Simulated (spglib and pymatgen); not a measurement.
Input:

```cif
data_Pd2Sb2Sr
_chemical_formula_sum 'Sr1 Sb2 Pd2'
_space_group_name_H-M_alt 'P 1'
_space_group_IT_number 1
_cell_length_a 6.35176
_cell_length_b 6.35176
_cell_length_c 6.35176
_cell_angle_alpha 137.023
_cell_angle_beta 137.023
_cell_angle_gamma 62.402
loop_
_space_group_symop_operation_xyz
  'x, y, z'
loop_
_atom_site_label
_atom_site_type_symbol
_atom_site_fract_x
_atom_site_fract_y
_atom_site_fract_z
_atom_site_occupancy
Sr1 Sr 0.00000 0.00000 0.00000 1
Sb1 Sb 0.36643 0.36643 0.00000 1
Sb2 Sb 0.63357 0.63357 0.00000 1
Pd1 Pd 0.75000 0.25000 0.50000 1
Pd2 Pd 0.25000 0.75000 0.50000 1
```

Q: Find the space group, the conventional cell and the occupied Wyckoff positions.

A: Tetragonal, point group 4/mmm, Pearson symbol tI10; the primitive cell holds 5 atoms. Sites, in one of the equivalent choices of origin:

Space group I4/mmm (No. 139); a = b = 4.653 Å, c = 10.866 Å, α = β = γ = 90.00°

```csv
atom,site,symmetry,x,y,z
Sr,2a,4/mmm,0.0000,0.0000,0.0000
Sb,4e,4mm,0.0000,0.0000,0.3664
Pd,4d,-4m2,0.0000,0.5000,0.2500
```

The structure is the DFT-relaxed one (GGA, GGA+U or r2SCAN) of Materials Project entry mp-6961. By spglib and pymatgen, symprec 0.01 Å.
